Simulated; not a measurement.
AlF+, multiplicity 2 (lowest of 2S+1 = 2, 4 at CCSD(T)/def2-TZVPP on PBE0 minima; our sources give no spin for the ground state, which may be another), most abundant isotopes (18.9984 and 26.9815 u). Constants from fifth-degree fits in 1/R to seven points on the lowest solution found; no spin–orbit coupling, no relativity up to Kr; ω_e x_e and α_e move by some per cent with the fit.

Cores are frozen in the correlated methods. CBS(a, b) extrapolates the correlation energy as X⁻³ and adds the Hartree–Fock energy of set b.

Codes used: the program. Each number belongs to the level named beside it.

```
level                                          r_e (Å)  ω_e (cm⁻¹)  ω_e x_e (cm⁻¹)  α_e (cm⁻¹)
---------------------------------------------  -------  ----------  --------------  ----------
PBE/def2-TZVPP                                  1.6222       883.7            5.23     0.00480
CCSD(T)/CBS(aug-cc-pV(T+d)Z, aug-cc-pV(Q+d)Z)   1.6000       957.8            4.81     0.00442
```

**Question.** Derive the rotational constants, the centrifugal constant, the fundamental, the zero-point energy and the force constant.

**Answer.** 
μ = 11.14847 u.
- PBE/def2-TZVPP: B_e = 16.8576/(μ r_e²) = 0.57464 cm⁻¹; B₀ = B_e − α_e/2 = 0.57224 cm⁻¹; D = 4B_e³/ω_e² = 9.72e-07 cm⁻¹; fundamental ω_e − 2ω_e x_e = 873 cm⁻¹; zero-point energy ω_e/2 − ω_e x_e/4 = 441 cm⁻¹; k = μ(2πcω_e)² = 513 N/m
- CCSD(T)/CBS(aug-cc-pV(T+d)Z, aug-cc-pV(Q+d)Z): B_e = 16.8576/(μ r_e²) = 0.59068 cm⁻¹; B₀ = B_e − α_e/2 = 0.58846 cm⁻¹; D = 4B_e³/ω_e² = 8.99e-07 cm⁻¹; fundamental ω_e − 2ω_e x_e = 948 cm⁻¹; zero-point energy ω_e/2 − ω_e x_e/4 = 478 cm⁻¹; k = μ(2πcω_e)² = 603 N/m
